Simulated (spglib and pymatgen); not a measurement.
Space group I4/mmm (No. 139); a = 3.8050 Å, b = 3.8050 Å, c = 23.0526 Å, α = 90.00°, β = 90.00°, γ = 90.00°

```tsv
atom	site	symmetry	x	y	z
Tb	4e	4mm	0.0000	0.0000	0.1666
Ti	4e	4mm	0.0000	0.0000	0.4213
S	4e	4mm	0.0000	0.0000	0.2949
O	8g	2mm.	0.0000	0.5000	0.0994
O	2b	4/mmm	0.0000	0.0000	0.5000
```

**Question.** What layers does a cut along (110) meet, and what is the surface unit cell?

**Answer.** Surface mesh 5.381 Å × 11.836 Å, angle 103.1°, area 62.02 Å². The stacking repeats (up to a lateral shift) every 2.691 Å. Layers (atoms within 0.1 Å grouped), per mesh:

```csv
layer,height (Å),atoms,gap to next (Å)
1,0.00,O4,1.35
2,1.35,O S2 Tb2 Ti2,1.35
```

Coordinates from mp-10960 of the Materials Project (computed, not measured). By spglib and pymatgen, symprec 0.01 Å.
